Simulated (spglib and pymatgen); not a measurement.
Consider the following.

```
CELL_PARAMETERS angstrom
      6.95658     0.00000     0.00000
      0.00000     3.19643     0.00000
      0.00000     0.00000    16.60126
ATOMIC_POSITIONS crystal
  Mn 0.51453 0.75000 0.21104
  Mn 0.48547 0.25000 0.78896
  Mn 0.98547 0.25000 0.71104
  Mn 0.01453 0.75000 0.28896
  Ge 0.74499 0.75000 0.04948
  Ge 0.25501 0.25000 0.95052
  Ge 0.75501 0.25000 0.54948
  Ge 0.24499 0.75000 0.45052
  Ge 0.70162 0.25000 0.31505
  Ge 0.29838 0.75000 0.68495
  Ge 0.79838 0.75000 0.81505
  Ge 0.20162 0.25000 0.18495
  Pd 0.96558 0.25000 0.42442
  Pd 0.03442 0.75000 0.57558
  Pd 0.53442 0.75000 0.92442
  Pd 0.46558 0.25000 0.07558
  Pd 0.83006 0.25000 0.16929
  Pd 0.16994 0.75000 0.83071
  Pd 0.66994 0.75000 0.66929
  Pd 0.33006 0.25000 0.33071
  Pd 0.60245 0.75000 0.43466
  Pd 0.39755 0.25000 0.56534
  Pd 0.89755 0.25000 0.93466
  Pd 0.10245 0.75000 0.06534
```

Determine the space group and list the independent atoms.

Orthorhombic, point group mmm, Pearson symbol oP24; the primitive cell holds 24 atoms. Sites, in one of the equivalent choices of origin:

Space group Pnma (No. 62); a = 6.957 Å, b = 3.196 Å, c = 16.601 Å, α = 90.00°, β = 90.00°, γ = 90.00°

```
atom  site  symmetry       x       y       z
----  ----  --------  ------  ------  ------
Mn      4c       .m.  0.0145  0.7500  0.2890
Ge      4c       .m.  0.2450  0.7500  0.4505
Ge      4c       .m.  0.2016  0.2500  0.1849
Pd      4c       .m.  0.4656  0.2500  0.0756
Pd      4c       .m.  0.3301  0.2500  0.3307
Pd      4c       .m.  0.1025  0.7500  0.0653
```

Coordinates from mp-1192666 of the Materials Project (computed, not measured). Worked out with spglib and pymatgen to 0.01 Å.
